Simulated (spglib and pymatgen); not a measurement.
Simulated powder pattern, Cu Kα1, λ = 1.54056 Å (kinematic, ideal powder, no thermal factors, no anomalous dispersion; the 14 strongest lines at most, above 1 %, up to 2θ = 90°):

| 2θ (°) | I/Imax (%) |
|---|---|
| 35.78 | 68 |
| 40.10 | 100 |
| 51.51 | 25 |
| 64.07 | 6.4 |
| 67.21 | 45 |
| 75.61 | 16 |
| 75.82 | 8.0 |
| 86.58 | 12 |
| 86.78 | 12 |
| 89.44 | 11 |

**Question.** To which candidate does the pattern belong?
A) Hf2Au, I4/mmm (No. 139), a = b = 3.2242 Å, c = 11.6405 Å, α = β = γ = 90.00°
B) HfAu2, I4/mmm (No. 139), a = b = 3.5457 Å, c = 8.7126 Å, α = β = γ = 90.00°
C) HfAu3, Pmmn, origin choice 1 (No. 59), a = 4.8352 Å, b = 6.0295 Å, c = 4.9121 Å, α = β = γ = 90.00°
D) Hf3Si2, P4/mbm (No. 127), a = b = 6.9898 Å, c = 3.6633 Å, α = β = γ = 90.00°

**Answer.** B, HfAu2, I4/mmm (No. 139), a = b = 3.5457 Å, c = 8.7126 Å, α = β = γ = 90.00°

Other candidates: Hf3Si2, DFT-relaxed, Materials Project mp-2105; HfAu3, DFT-relaxed, Materials Project mp-1079296; Hf2Au, DFT-relaxed, Materials Project mp-30383.

Coordinates from mp-1018153 of the Materials Project (computed, not measured). Analysis: spglib and pymatgen, 0.01 Å.
